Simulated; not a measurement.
**Computed paths: Mn-vacancy pair in hcp Co, ferromagnetic, neutral cell**

Consider Mn-vacancy pair (Mn on one host Co site, one Co site vacant) in hcp Co, ferromagnetic, neutral cell. Level of theory: PBE, PAW (plane waves to 420 eV).

36-site cell at the relaxed PBE lattice, a 2×2×2 k-point mesh shifted by half a step along c, smearing 0.10 eV, spin-polarised, no finite-size correction. No zero-point or tunnelling terms. The spin state grew from a typed start, and others were not tried. Forms of the defect that were not tried may lie lower.

Barriers: single points on a 4×4×4 k-point mesh shifted by half a step along c at the bands' geometries (they differ from the bands' own by up to 0.07 eV, and are uncertain by about as much).

```json
[
 {"Route": "the Mn atom itself jumps into the vacancy (Mn-vacancy distance between ideal sites 2.48 Å throughout)", "Start site over the lowest site run (eV)": "0.01", "Hop (Å)": "2.35", "Forward barrier (eV)": "0.74", "Backward barrier (eV)": "0.74", "Neighbours at the start": "2 Co at 2.47, 2 Co at 2.47, 3 Co at 2.49, 2 Co at 2.53, 2 Co at 2.54 Å", "Neighbours at the saddle": "4 Co at 2.34, 4 Co at 2.73, Co at 2.98, Co at 3.00 Å", "Saddle order": "not checked, on a symmetry element", "Forward, on the band's own sampling (eV)": "0.79"},
 {"Route": "the Mn atom itself jumps into the vacancy (Mn-vacancy distance between ideal sites 2.49 Å throughout)", "Start site over the lowest site run (eV)": "0.00", "Hop (Å)": "2.41", "Forward barrier (eV)": "0.78", "Backward barrier (eV)": "0.78", "Neighbours at the start": "2 Co at 2.46, 3 Co at 2.48, Co at 2.49, 2 Co at 2.50, 2 Co at 2.52, Co at 2.55 Å", "Neighbours at the saddle": "Co at 2.29, 2 Co at 2.32, Co at 2.45, 4 Co at 2.65 Å", "Saddle order": "not checked, on a symmetry element", "Forward, on the band's own sampling (eV)": "0.85"}
]
```

Paths come from CI-NEB runs.  A band can be held on a symmetry element, so unchecked saddle points there may be too high.
